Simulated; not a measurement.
Dissociation curve of PH, triplet.

ROHF/aug-cc-pVDZ; UHF/aug-cc-pVDZ; UMP2 = MP2 on UHF/aug-cc-pVDZ, frozen core; UCCSD = CCSD on UHF/aug-cc-pVDZ, frozen core; UCCSD(T) = CCSD(T) on UHF/aug-cc-pVDZ, frozen core run with an electronic-structure code; CASSCF(6,5)/aug-cc-pVDZ; MRCISD+Q = FIC MRCISD+Q on CASSCF(6,5)/aug-cc-pVDZ, frozen core run with an electronic-structure code; NEVPT2 = SC NEVPT2 on CASSCF(6,5)/aug-cc-pVDZ, frozen core; NEVPT4(SD) = FIC NEVPT4(SD) on CASSCF(6,5)/aug-cc-pVDZ, frozen core; UCCSDT = CCSDT on UHF/aug-cc-pVDZ, frozen core run with an electronic-structure code; UCCSDT(Q) = CCSDT(Q) on UHF/aug-cc-pVDZ, frozen core run with an electronic-structure code; UKS-BLYP = unrestricted BLYP/aug-cc-pVDZ; UKS-PBE = unrestricted PBE/aug-cc-pVDZ; FCI = full CI/aug-cc-pVDZ, frozen core run with an electronic-structure code.

All curves are set to zero at 1.43 Å and compared with full CI in the same basis at 1.43, 1.48, 1.52, 1.56, 1.66, 1.73, 1.89, 2.12, 2.36, 2.59, 2.85, 3.15, 3.53, 3.92, 4.29, 4.97, 5.72 Å.

Task: Order the methods by the spread of their error (largest minus smallest) over these points.

Result: UCCSDT(Q) has the smallest spread and ROHF the largest. In order (kcal/mol): UCCSDT(Q) 0.08, UCCSDT 0.21, MRCISD+Q 0.79, NEVPT4(SD) 1.40, UCCSD(T) 1.98, NEVPT2 3.13, UCCSD 3.28, CASSCF(6,5) 7.67, UKS-PBE 7.79, UKS-BLYP 9.95, UMP2 12.11, UHF 22.18, ROHF 41.52.

Errors against full CI at some of the points (kcal/mol):

| method | 1.73 Å | 2.12 Å | 2.85 Å | 3.53 Å | 5.72 Å |
|---|---|---|---|---|---|
| UCCSDT(Q) | 0.0 | 0.0 | 0.0 | 0.0 | 0.0 |
| UCCSDT | 0.0 | 0.1 | 0.1 | 0.1 | 0.0 |
| MRCISD+Q | -0.1 | -0.2 | -0.6 | -0.8 | -0.8 |
| NEVPT4(SD) | -0.2 | -0.5 | -1.2 | -1.4 | -1.4 |
| UCCSD(T) | 0.2 | 0.9 | 1.3 | 0.1 | -0.2 |
| NEVPT2 | -0.6 | -1.4 | -2.6 | -3.0 | -3.1 |
| UCCSD | 0.5 | 1.9 | 1.0 | -0.5 | -0.9 |
| CASSCF(6,5) | -0.9 | -2.9 | -6.1 | -7.3 | -7.7 |
| UKS-PBE | -0.8 | 1.1 | 6.4 | 6.9 | 7.0 |
| UKS-BLYP | -1.2 | -0.5 | 5.7 | 7.9 | 8.5 |
| UMP2 | 2.0 | 7.9 | -1.4 | -3.8 | -4.2 |
| UHF | 3.8 | 3.1 | -12.4 | -15.7 | -16.4 |
| ROHF | 3.8 | 12.7 | 41.5 | 38.0 | 37.2 |

The unrestricted determinant behind UHF, UMP2, UCCSD, UCCSD(T), UCCSDT, UCCSDT(Q) is spin-contaminated at 1.89 to 5.72 Å (<S²> up to 3.0, against 2.00 for a pure triplet). The unrestricted determinant behind UKS-BLYP, UKS-PBE is spin-contaminated at 2.36 to 5.72 Å (<S²> up to 3.0, against 2.00 for a pure triplet).
